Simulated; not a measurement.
## Reaction energies between solids

Each row is products less reactants, as written. Values in eV.

Computed with an electronic-structure code (plane waves, PAW), the program's default PAW set, cutoff 420 eV, 500 eV for r2SCAN. The structures are at rest with PBE+D3(BJ); other levels are single points on them. HSE06 runs on coarser k-point meshes, mended by the PBE difference between the two meshes. Some cells are metallic or hold partly filled levels, where a hybrid on a coarse mesh is less sure. Neutral cells; Fermi-Dirac smearing of at most 0.10 eV in the solids, energies taken to zero width. The lattices are those relaxed with PBE+D3(BJ), so at other levels the solids can be strained, which adds to the spread. Larger cells are relaxed from a start prepared with the learned potential CHGNet, on a coarser mesh till forces fall under 0.03 eV/Å, which some starts already meet. A dispersion term (D3(BJ), or D4 for r2SCAN) was computed beside these levels and is taken off wherever the name lacks it. The PAW files were made for PBE and serve at the other functionals too. Space groups of crystals are read within 0.01 Å. Static lattices, no vibrational contributions. The structures are the rest points that the relaxations reached, not proven lowest. The runs are scalar-relativistic, without spin-orbit coupling. The d electrons get no Hubbard U. Spin states are those reached from the starting moments, not proven ground states. 1/2 CuF2 (P2₁/c) + Li (bcc) → LiF (rock salt) + 1/2 Cu (fcc); CuF2: parallel moments: The state moves with the level: CuF2 (P2₁/c) is free of partly filled levels with r2SCAN but metallic or partly filled with PBE. 1/2 CuF2 (P2₁/c) + Li (bcc) → LiF (rock salt) + 1/2 Cu (fcc); CuF2: parallel moments: The state moves with the level: CuF2 (P2₁/c) is free of partly filled levels with r2SCAN+D4 but metallic or partly filled with PBE. 1/2 CuF2 (P2₁/c) + Li (bcc) → LiF (rock salt) + 1/2 Cu (fcc); CuF2: parallel moments: The state moves with the level: CuF2 (P2₁/c) is free of partly filled levels with HSE06 but metallic or partly filled with PBE. For some rows: where moments are parallel, another order may lie lower. † marks rows with a model cell or a structure that isn't matched here to a measured phase.

| system | PBE | PBE+D3(BJ) | r2SCAN | r2SCAN+D4 | HSE06 |
|---|---|---|---|---|---|
| 1/2 NaH4IO2 (P-1) + 1/2 CsI (CsCl type) → 1/2 NaI (rock salt) + 1/2 CsH4IO2 (P-1) † | 0.12 | 0.07 | 0.14 | 0.13 | 0.14 |
| S (Fddd) + Sn (white tin) → SnS (Pnma) | -0.97 | -1.04 | -1.07 | -1.10 | -1.00 |
| 1/2 CuF2 (P2₁/c) + Li (bcc) → LiF (rock salt) + 1/2 Cu (fcc); CuF2: parallel moments | -3.64 | -3.91 | -3.63 | -3.68 | -3.36 |
| SnS2 (CdI2 type) → SnS (Pnma) + S (Fddd) | 0.23 | 0.29 | 0.50 | 0.53 | 0.41 |

Shifts between the levels in this table:
- PBE+D3(BJ) less PBE: mean -0.08, median -0.06, from -0.27 to 0.06 eV.
- r2SCAN less PBE: mean 0.05, median 0.01, from -0.10 to 0.27 eV.
- r2SCAN+D4 less PBE: mean 0.03, median -0.02, from -0.13 to 0.30 eV.
- HSE06 less PBE: mean 0.11, median 0.10, from -0.03 to 0.28 eV.

The four rows are a draw from the systems computed at all these levels, not a survey.

The program is a first-principles code.
